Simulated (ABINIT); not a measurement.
Planning a run of ABINIT 10.8.3 on BN (Qingsongite). The input:

```
acell 3*1.0 Angstrom
rprim 
  -0.000000000000 1.807500000000 1.807500000000
  1.807500000000 0.000000000000 1.807500000000
  1.807500000000 1.807500000000 -0.000000000000
ntypat 2
znucl 5 7
natom 2
typat 1 2
xred 
  0.000000000000 0.000000000000 0.000000000000
  0.250000000000 0.250000000000 0.250000000000
pp_dirpath "pseudos"
pseudos "B.upf, N.upf"
ecut 36
ngkpt 14 14 14
nshiftk 1
shiftk 0 0 0
kptopt 1
chksymbreak 0
irdden 1
istwfk *1
nband 71
prtvol 0
optdriver 6
gwr_task "HDIAGO"
paral_kgb 0
occopt 1
indata_prefix "in"
outdata_prefix "out"
tmpdata_prefix "tmp"
```

```sh
OMP_NUM_THREADS=1 mpirun -n 4 abinit run.abi > log
```

Estimate wall time and host memory on 4 MPI ranks of Arm Neoverse V1, shared host.

It took 23 s; on shared hardware allow 12 s to 46 s. Peak host memory was 0.37 GiB.

[Paths, hosts, dates, memory and timing lines, banners, echoed tables and standing remarks are left out of the program output.]

[Logs are printed without paths, hosts, clocks, repeated set-up lines and the standing remarks that a program may print on its own settings, such as how far it seeks lower states.]

[Runs of the session that timed out or met a known fault of the program may be left out.]

[Hosts, paths, dates, database ids (printed as entryN), source tags and the programs' standing remarks are cut or masked in the printed files.]

[G0W0 gaps are taken among the corrected bands and points alone; a level outside them can change the order at an edge.]

[Where the unnamed code stands beside ABINIT at settings called matched, ABINIT's density can come from a denser mesh and the files from another edition; pairs whose starting gaps differed by over 0.03 eV were left out, so agreement reads better than it is.]
